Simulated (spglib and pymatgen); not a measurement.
```
CELL_PARAMETERS angstrom
      9.60609     0.00000     0.00000
     -4.80305     8.31912     0.00000
      0.00000     0.00000     6.41984
ATOMIC_POSITIONS crystal
  Ce 0.23853 0.00000 0.25000
  Ce 0.76147 0.00000 0.75000
  Ce 0.23853 0.23853 0.75000
  Ce 0.76147 0.76147 0.25000
  Ce 0.00000 0.23853 0.25000
  Ce 0.00000 0.76147 0.75000
  Ce 0.66667 0.33333 0.00000
  Ce 0.33333 0.66667 0.00000
  Ce 0.33333 0.66667 0.50000
  Ce 0.66667 0.33333 0.50000
  Ni 0.00000 0.00000 0.50000
  Ni 0.00000 0.00000 0.00000
  Pb 0.39544 0.00000 0.75000
  Pb 0.60456 0.00000 0.25000
  Pb 0.39544 0.39544 0.25000
  Pb 0.60456 0.60456 0.75000
  Pb 0.00000 0.39544 0.75000
  Pb 0.00000 0.60456 0.25000
```

**Question.** Give the reciprocal lattice vectors (with 2π) and the volume of the Brillouin zone.

**Answer.** rows in 1/Å:
```
0.6541  0.3776  0.0000
0.0000  0.7553  0.0000
0.0000  0.0000  0.9787
```

Zone volume 0.4835 Å⁻³.

**Question.** Reduce the Γ-centred 3×3×4 Monkhorst–Pack mesh by symmetry and time reversal: how many points are left?

**Answer.** 9 of 36.

Coordinates from mp-640447 of the Materials Project (computed, not measured). (spglib and pymatgen; tolerance 0.01 Å.)
